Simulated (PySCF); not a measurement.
Gas-phase reaction: 2 HPO₂ + P₂ ⇌ 4 PO + 2 H

Computed with PySCF and rigid-rotor harmonic-oscillator thermochemistry at 1 bar. † marks an energy on the PBE0/def2-TZVP geometry and frequencies; other levels use their own. 6-31G* has spherical d functions here. Open shells (unrestricted): PO (multiplicity 2), H (multiplicity 2); the rest are closed-shell singlets. Spin-orbit splitting is ignored; it lowers the true energy and changes the entropy of PO. HPO₂: computed as isolated molecules; such fragments, hydroxides, amides, oligomers or adducts are transient or little studied in the gas.

HF/6-31G* gives ΔH°(298 K) = 822 kJ.

Question: What do BLYP/def2-TZVP†, PBE0/def2-QZVP†, r2SCAN/def2-TZVP† give?

Answer: BLYP/def2-TZVP†: 1002 kJ; PBE0/def2-QZVP†: 1070 kJ; r2SCAN/def2-TZVP†: 1070 kJ. For scale, ΔH°(298 K) is 822 kJ at this level, 1094 kJ at ωB97M-V/def2-TZVP†, and runs from 822 to 1218 kJ over the 20 levels computed († marks an energy on the PBE0/def2-TZVP geometry).
